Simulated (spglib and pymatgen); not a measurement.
Simulated powder pattern, Co Kα, λ = 1.79026 Å (kinematic, ideal powder, no thermal factors, no anomalous dispersion; the 14 strongest lines at most, above 1 %, up to 2θ = 90°):

```csv
2θ (°),I/Imax (%)
19.50,70
27.48,50
27.55,100
33.82,90
33.92,88
34.12,88
39.59,34
48.63,49
48.68,37
48.75,25
48.87,37
49.13,36
52.77,37
52.98,24
```

To which candidate does the pattern belong?
A) CuSiO3, Pmma (No. 51), a = 8.9581 Å, b = 2.8603 Å, c = 4.9182 Å, α = β = γ = 90.00°
B) Ca3SiO5, R3m, hexagonal axes (No. 160), a = b = 7.0898 Å, c = 25.8095 Å, α = β = 90.00°, γ = 120.00°
C) Li2Si2O5, Ccc2 (No. 37), a = 5.7908 Å, b = 14.6136 Å, c = 4.7695 Å, α = β = γ = 90.00°
D) BaSiO3, C2/c (No. 15), a = 13.0152 Å, b = 7.5364 Å, c = 11.3869 Å, α = γ = 90.00°, β = 111.79°

D, BaSiO3, C2/c (No. 15), a = 13.0152 Å, b = 7.5364 Å, c = 11.3869 Å, α = γ = 90.00°, β = 111.79°

Other candidates: Ca3SiO5, DFT-relaxed, Materials Project mp-27917; Li2Si2O5, DFT-relaxed, Materials Project mp-4117; CuSiO3, DFT-relaxed, Materials Project mp-16053.

Structure: Materials Project mp-776084, relaxed with DFT. Analysis: spglib and pymatgen, 0.01 Å.
